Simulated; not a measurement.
Fe2Si: a form to analyse

A model phase of Fe2Si is hexagonal.

Simulated powder pattern, Ag Kα, λ = 0.560885 Å (kinematic, ideal powder, no thermal factors, no anomalous dispersion; the 18 strongest lines at most, above 1 %, up to 2θ = 30°):

```
2θ (°)  I/Imax (%)
------  ----------
9.29           4.5
11.40           17
13.21          2.2
16.13          100
16.17           98
19.79          3.3
20.90          3.6
21.97          2.3
22.92           33
25.63          2.5
26.60          6.7
28.12           16
28.15           32
```

What lattice and cell parameters give these lines?

Centring P, a = 3.9988 Å, b = 3.9988 Å, c = 4.8770 Å, α = 90.00°, β = 90.00°, γ = 120.00°. Lines: 9.29° (1 0 -1 0), 11.40° (1 0 -1 1), 13.21° (0002), 16.13° (1 1 -2 0), 16.17° (1 0 -1 2), 19.79° (2 0 -2 1), 20.90° (1 1 -2 2), 21.97° (1 0 -1 3), 22.92° (2 0 -2 2), 25.63° (2 1 -3 1), 26.60° (0004), 28.12° (3 0 -3 0), 28.15° (2 1 -3 2). The structure behind the pattern has space group P6₃/mmc (No. 194); the lines alone need not fix it.

The structure was relaxed: PBE, magnetic, in a state not proven the lowest, no dispersion term. This is a model phase: the elements were set into a structure type, and it need not exist. Worked out with spglib and pymatgen to 0.01 Å.
